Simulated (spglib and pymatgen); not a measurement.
Space group P2₁ (No. 4); a = 6.7650 Å, b = 6.7666 Å, c = 6.7683 Å, α = γ = 90.00°, β = 91.10°

| atom | site | symmetry | x | y | z |
|---|---|---|---|---|---|
| Sb | 2a | 1 | 0.6229 | 0.3723 | 0.1266 |
| Bi | 2a | 1 | 0.1209 | 0.6285 | 0.3703 |
| Bi | 2a | 1 | 0.1260 | 0.1252 | 0.1253 |
| Bi | 2a | 1 | 0.3803 | 0.3714 | 0.6292 |
| Pt | 2a | 1 | 0.7472 | 0.4961 | 0.4899 |
| Pt | 2a | 1 | 0.2628 | 0.5065 | 0.0005 |

Q: Expand the sites to the full conventional cell.

A: 12 atoms, in fractional coordinates:

```csv
atom,x,y,z
Sb,0.3771,0.8723,0.8734
Sb,0.6229,0.3723,0.1266
Bi,0.1209,0.6285,0.3703
Bi,0.8791,0.1285,0.6297
Bi,0.1260,0.1252,0.1253
Bi,0.8740,0.6252,0.8747
Bi,0.3803,0.3714,0.6292
Bi,0.6197,0.8714,0.3708
Pt,0.2528,0.9961,0.5101
Pt,0.7472,0.4961,0.4899
Pt,0.2628,0.5065,0.0005
Pt,0.7372,0.0065,0.9995
```

The structure is the DFT-relaxed one (GGA, GGA+U or r2SCAN) of Materials Project entry mp-1227418. Analysis: spglib and pymatgen, 0.01 Å.
